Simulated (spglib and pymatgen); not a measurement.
```yaml
crystal:
  lattice:
    - [6.30141, -1.97138, 0.00000]
    - [6.30141, 1.97138, 0.00000]
    - [-3.71106, 0.00000, 7.77166]
  atoms:
    - { symbol: In, position: [0.00000, 0.00000, 0.00000] }
    - { symbol: Bi, position: [0.79566, 0.79566, 0.27516] }
    - { symbol: Bi, position: [0.20434, 0.20434, 0.72484] }
    - { symbol: S, position: [0.16340, 0.16340, 0.31688] }
    - { symbol: S, position: [0.83660, 0.83660, 0.68312] }
    - { symbol: S, position: [0.37459, 0.37459, 0.05408] }
    - { symbol: S, position: [0.62541, 0.62541, 0.94592] }
    - { symbol: Cl, position: [0.50000, 0.50000, 0.50000] }
```

Problem. Write the same structure as an XYZ file.

Solution. 
```xyz
8
Lattice="6.3014 -1.9714 0.0000 6.3014 1.9714 0.0000 -3.7111 0.0000 7.7717" Properties=species:S:1:pos:R:3 pbc="T T T"
In     0.0000     0.0000     0.0000
Bi     9.0064     0.0000     2.1385
Bi    -0.1147     0.0000     5.6332
S      0.8833     0.0000     2.4627
S      8.0084     0.0000     5.3090
S      4.5202     0.0000     0.4203
S      4.3716     0.0000     7.3514
Cl     4.4459     0.0000     3.8858
```

Structure: Materials Project mp-559521, relaxed with DFT. Worked out with spglib and pymatgen to 0.01 Å.
